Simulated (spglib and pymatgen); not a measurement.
```cif
data_Al3Pd3Pr3
_chemical_formula_sum 'Pr3 Al3 Pd3'
_space_group_name_H-M_alt 'P-62m'
_space_group_IT_number 189
_space_group_name_Hall 'P -6 -2'
_cell_length_a 7.26892
_cell_length_b 7.26892
_cell_length_c 4.22647
_cell_angle_alpha 90.000
_cell_angle_beta 90.000
_cell_angle_gamma 120.000
loop_
_atom_site_label
_atom_site_type_symbol
_atom_site_symmetry_multiplicity
_atom_site_Wyckoff_symbol
_atom_site_fract_x
_atom_site_fract_y
_atom_site_fract_z
_atom_site_occupancy
Pr1 Pr 3 g 0.41936 0.41936 0.50000 1
Al1 Al 3 f 0.00000 0.22567 0.00000 1
Pd1 Pd 2 c 0.33333 0.66667 0.00000 1
Pd2 Pd 1 b 0.00000 0.00000 0.50000 1
```

**Question.** Which lines does a powder of this crystal give with neutron radiation (λ = 1.5401 Å)?

**Answer.** Simulated powder pattern, neutron, λ = 1.5401 Å (kinematic, ideal powder, no thermal factors, coherent scattering alone; the 30 strongest lines at most, above 1 %, up to 2θ = 90°):

```tsv
2θ (°)	d (Å)	I/Imax (%)	hkl
24.46	3.634	18	(1 1 -2 0)
25.35	3.509	4.8	(1 0 -1 1)
28.32	3.148	5.1	(2 0 -2 0)
32.45	2.756	57	(1 1 -2 1)
35.52	2.524	100	(2 0 -2 1)
37.77	2.379	34	(2 1 -3 0)
42.74	2.113	35	(0002)
43.06	2.098	29	(3 0 -3 0)
43.60	2.073	48	(2 1 -3 1)
49.86	1.827	9.7	(1 1 -2 2)
50.14	1.817	16	(2 2 -4 0)
52.34	1.746	8.0	(3 1 -4 0)
57.01	1.614	28	(3 1 -4 1)
58.34	1.580	33	(2 1 -3 2)
62.28	1.489	32	(3 0 -3 2)
67.96	1.378	20	(2 2 -4 2)
68.19	1.374	26	(4 1 -5 0)
68.59	1.367	51	(3 2 -5 1)
69.80	1.346	10	(3 1 -4 2)
71.78	1.314	15	(1 1 -2 3)
72.23	1.306	24	(4 1 -5 1)
73.57	1.286	31	(2 0 -2 3)
75.41	1.259	10	(5 0 -5 0)
78.87	1.212	20	(2 1 -3 3)
78.93	1.211	9.6	(3 3 -6 0)
79.31	1.207	12	(5 0 -5 1)
83.92	1.152	41	(4 1 -5 2)
84.51	1.145	21	(4 2 -6 1)
89.23	1.096	16	(3 1 -4 3)
89.66	1.092	9.3	(5 1 -6 1)
```

Coordinates from mp-1080703 of the Materials Project (computed, not measured). By spglib and pymatgen, symprec 0.01 Å.
